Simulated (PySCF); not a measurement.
Gas-phase reaction: 3 SiOF₂ + O₃ ⇌ 3 SiO₂ + 6 F

Method: PySCF energies (xtb for GFN2) plus ideal-gas RRHO corrections (1 bar). † marks an energy on the PBE0/def2-TZVP geometry and frequencies; other levels use their own. MP2 freezes the core. 6-31G* has spherical d functions here. Open shells (unrestricted): F (multiplicity 2, electronic degeneracy 6); the rest are closed-shell singlets. GFN2 has no spin-polarisation term. Spin-orbit splitting is ignored; it lowers the true energy and changes the entropy of F. B3LYP is the form with VWN-RPA correlation. SiOF₂: computed as isolated molecules; such fragments, hydroxides, amides, oligomers or adducts are transient or little studied in the gas. MP2 isn't extrapolated to the basis-set limit; its ΔH°(298 K) is 2086.2 kJ in def2-SVP and 2260.0 kJ in def2-TZVPP. The harmonic model lacks anharmonicity and excited electronic states, which grow with temperature; levels with a mode under 35 cm⁻¹ are left out. Strong static correlation: O₃.

ΔH° and ΔS° at 298 K: B3LYP/6-31G* 2164 kJ, 590 J/K; GFN2-xTB 1494 kJ, 570 J/K; HF/def2-TZVP† 1352 kJ, 588 J/K; MP2/def2-SVP† 2086 kJ, 588 J/K; MP2/def2-TZVPP† 2260 kJ, 588 J/K; PBE/def2-TZVP† 2271 kJ, 588 J/K.

Problem. With the heat capacities included, give log10 K (1 bar) at 600, 1000, 1200, 1400, 1800 K from B3LYP/6-31G*, GFN2-xTB, HF/def2-TZVP†, MP2/def2-SVP†, MP2/def2-TZVPP†, PBE/def2-TZVP†.

Solution. 
```
T (K)  B3LYP/6-31G*  GFN2-xTB  HF/def2-TZVP†  MP2/def2-SVP†  MP2/def2-TZVPP†  PBE/def2-TZVP†
-----  ------------  --------  -------------  -------------  ---------------  --------------
600          -157.2    -100.0          -86.6         -150.5           -165.6          -166.5
1000          -81.4     -47.6          -39.1          -77.4            -86.5           -87.0
1200          -62.4     -34.5          -27.1          -59.1            -66.6           -67.1
1400          -48.8     -25.1          -18.6          -46.0            -52.5           -52.9
1800          -30.7     -12.6           -7.2          -28.5            -33.5           -33.8
```
